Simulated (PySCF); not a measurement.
Gas-phase reaction: 5 GeH2 + H2S → GeS + 2 Ge2H6

Energies from PySCF, thermal terms from the rigid-rotor harmonic-oscillator model, ideal gas at 1 bar. † marks an energy on the PBE0/def2-TZVP geometry and frequencies; other levels use their own. MP2 and CCSD(T) freeze the core. 6-31G* has spherical d functions here. All species are closed-shell singlets. B3LYP is the form with VWN-RPA correlation. Ge: all electrons, no relativistic terms. GeH2: computed as isolated molecules; such fragments, hydroxides, amides, oligomers or adducts are transient or little studied in the gas. MP2 isn't extrapolated to the basis-set limit; its ΔH°(298 K) is -903.7 kJ in def2-SVP and -929.8 kJ in def2-TZVPP. CCSD(T) isn't extrapolated to the basis-set limit; its ΔH°(298 K) is -824.3 kJ in def2-SVP and -857.9 kJ in def2-TZVPP. The harmonic model lacks anharmonicity and excited electronic states, which grow with temperature; levels with a mode under 35 cm⁻¹ are left out. Internal rotation in Ge2H6 is treated as a harmonic vibration of one conformer, which makes the entropy rough.

```csv
level,"ΔE electronic, kJ","ΔH°(298 K), kJ","ΔS°(298 K), J/K","ΔG°(1400 K), kJ"
B3LYP/6-31G*,-805,-761,-471,-127
B3LYP/def2-TZVP†,-804,-759,-472,-122
CCSD(T)/def2-TZVPP†,-903,-858,-472,-221
HF/def2-TZVP†,-769,-724,-472,-88
MP2/def2-SVP†,-949,-904,-472,-267
PBE0/def2-SVP†,-914,-869,-472,-232
PBE0/def2-TZVP,-900,-855,-472,-218
ωB97X-V/def2-TZVP†,-889,-844,-472,-207
```
ΔH° is lowest at MP2/def2-SVP† and highest at HF/def2-TZVP†. No reference value is set beside these.
